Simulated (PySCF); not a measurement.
Gas-phase reaction: 2 TiCl4.NH3 + 2 N = 2 TiCl3NH2 + N2H2 + 2 Cl

Computed with PySCF and rigid-rotor harmonic-oscillator thermochemistry at 1 bar. † marks an energy on the PBE0/def2-TZVP geometry and frequencies; other levels use their own. 6-31G* has spherical d functions here. Open shells (unrestricted): N (multiplicity 4), Cl (multiplicity 2, electronic degeneracy 6); the rest are closed-shell singlets. Spin-orbit splitting is ignored; it lowers the true energy and changes the entropy of Cl. B3LYP is the form with VWN-RPA correlation. Adducts (TiCl4.NH3) have no counterpoise correction, and HF, PBE, BLYP, B3LYP and PBE0 lack dispersion. TiCl4.NH3, TiCl3NH2: computed as isolated molecules; such fragments, hydroxides, amides, oligomers or adducts are transient or little studied in the gas. The harmonic model lacks anharmonicity and excited electronic states, which grow with temperature; levels with a mode under 35 cm⁻¹ are left out. Soft modes under 120 cm⁻¹ make the harmonic entropy rough for TiCl4.NH3, TiCl3NH2.

ΔH° and ΔS° at 298 K: B3LYP/6-31G* -110 kJ, 207 J/K; B3LYP/def2-TZVP† -142 kJ, 206 J/K; HF/def2-TZVP† 240 kJ, 206 J/K; M06-2X/def2-TZVP† -58 kJ, 206 J/K.

**Question.** With the heat capacities included, give log10 K (1 bar) at 500, 600, 1400, 1800, 2000 K from B3LYP/6-31G*, B3LYP/def2-TZVP†, HF/def2-TZVP†, M06-2X/def2-TZVP†.

**Answer.** 
```csv
T (K),B3LYP/6-31G*,B3LYP/def2-TZVP†,HF/def2-TZVP†,M06-2X/def2-TZVP†
500,22.2,25.5,-14.4,16.7
600,20.2,23.0,-10.3,15.6
1400,14.3,15.5,1.2,12.3
1800,13.3,14.1,3.0,11.7
2000,12.9,13.6,3.6,11.4
```
